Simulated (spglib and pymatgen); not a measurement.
```cif
data_Al4Cs4F24Mg4
_chemical_formula_sum 'Cs4 Mg4 Al4 F24'
_space_group_name_H-M_alt 'Imma'
_space_group_IT_number 74
_space_group_name_Hall '-I 2b 2'
_cell_length_a 7.17212
_cell_length_b 7.29717
_cell_length_c 10.19793
_cell_angle_alpha 90.000
_cell_angle_beta 90.000
_cell_angle_gamma 90.000
loop_
_atom_site_label
_atom_site_type_symbol
_atom_site_symmetry_multiplicity
_atom_site_Wyckoff_symbol
_atom_site_fract_x
_atom_site_fract_y
_atom_site_fract_z
_atom_site_occupancy
Cs1 Cs 4 e 0.00000 0.25000 0.12779 1
Mg1 Mg 4 b 0.00000 0.00000 0.50000 1
Al1 Al 4 d 0.25000 0.25000 0.75000 1
F1 F 4 e 0.00000 0.75000 0.19670 1
F2 F 4 e 0.00000 0.25000 0.42477 1
F3 F 16 j 0.20200 0.07319 0.62932 1
```

### Question
Decompose the zone-centre vibrations into irreducible representations and say which are IR or Raman active.

### Answer
Point group mmm, 18 atoms in the primitive cell, 54 modes. Γ = 6Ag + 3B1g + 6B2g + 6B3g + 5Au + 10B1u + 9B2u + 9B3u. Acoustic: B1u + B2u + B3u. IR active: 9B1u + 8B2u + 8B3u. Raman active: 6Ag + 3B1g + 6B2g + 6B3g. Silent: 5Au. (Labels as in phonopy's character tables, standard setting.)

### Question
Can this crystal be polar, piezoelectric or chiral, and how many independent tensor components has it?

### Answer
| Item | Value |
|---|---|
| Point group | mmm |
| Centre of inversion | yes |
| Chiral (Sohncke) group | no |
| Spontaneous polarisation | forbidden |
| Dielectric tensor | 3 independent; non-zero ε11, ε22, ε33 |
| Piezoelectric tensor | all zero |
| Elastic tensor | 9 independent; non-zero C11, C12, C13, C22, C23, C33, C44, C55, C66 |

(Cartesian frame: a along x, b in the xy plane; Voigt indices.)

The structure is the DFT-relaxed one (GGA, GGA+U or r2SCAN) of Materials Project entry mp-1225922. Worked out with spglib and pymatgen to 0.01 Å.
